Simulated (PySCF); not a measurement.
# Exercise with solution: dipole moment from atomic charges

NaH, SMILES [NaH]. Atoms are numbered in the order given.

```xyz
2

Na     0.0000     0.0000    -0.1561
H      0.0000     0.0000     1.7169
```
Charge 0, spin multiplicity 1.

The structure is a stationary point at B3LYP-D3(BJ)/def2-TZVPD.

Charges (e) from ωB97X/def2-TZVPD (PySCF):

```tsv
atom	IAO	ESP fit
Na1	0.531	0.645
H2	-0.531	-0.645
```

The dipole moment of the full density is 6.76 D.

Q: What dipole moment does each set of point charges give, and which comes closer to that of the density?

A: 
μ = Σ q r, and 1 e Å = 4.8032 D.
IAO: Σ q r = (0.000, 0.000, -0.995) e Å, |μ| = 4.78 D.
ESP fit: Σ q r = (0.000, 0.000, -1.208) e Å, |μ| = 5.80 D.
ESP fit comes closer in size. Point charges leave out the atoms' own dipoles (lone pairs, polarised bonds); fits to the potential absorb them, partitions of the density don't.
